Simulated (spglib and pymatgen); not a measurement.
# SrTlVO₄ structure problem

Space group P2₁2₁2₁ (No. 19); a = 5.9552 Å, b = 7.6679 Å, c = 10.1893 Å, α = 90.00°, β = 90.00°, γ = 90.00°

```csv
atom,site,symmetry,x,y,z
Sr,4a,1,0.4781,0.2492,0.2950
V,4a,1,0.0149,0.0318,0.4181
Tl,4a,1,0.0196,0.5855,0.4227
O,4a,1,0.2400,0.4910,0.1636
O,4a,1,0.4986,0.0502,0.0788
O,4a,1,0.2531,0.0496,0.8328
O,4a,1,0.0672,0.2532,0.4346
```

Primitive lattice vectors (Å):
```
 5.9552   0.0000   0.0000
 0.0000   7.6679   0.0000
 0.0000   0.0000  10.1893
```

### Question
Give the reciprocal lattice vectors (with 2π) and the volume of the Brillouin zone.

### Answer
rows in 1/Å:
```
1.0551  0.0000  0.0000
0.0000  0.8194  0.0000
0.0000  0.0000  0.6166
```

Zone volume 0.5331 Å⁻³.

### Question
How many irreducible k-points remain of a Γ-centred 8×6×5 mesh, with time reversal?

### Answer
60 of 240.

Coordinates from mp-560156 of the Materials Project (computed, not measured). (spglib and pymatgen; tolerance 0.01 Å.)
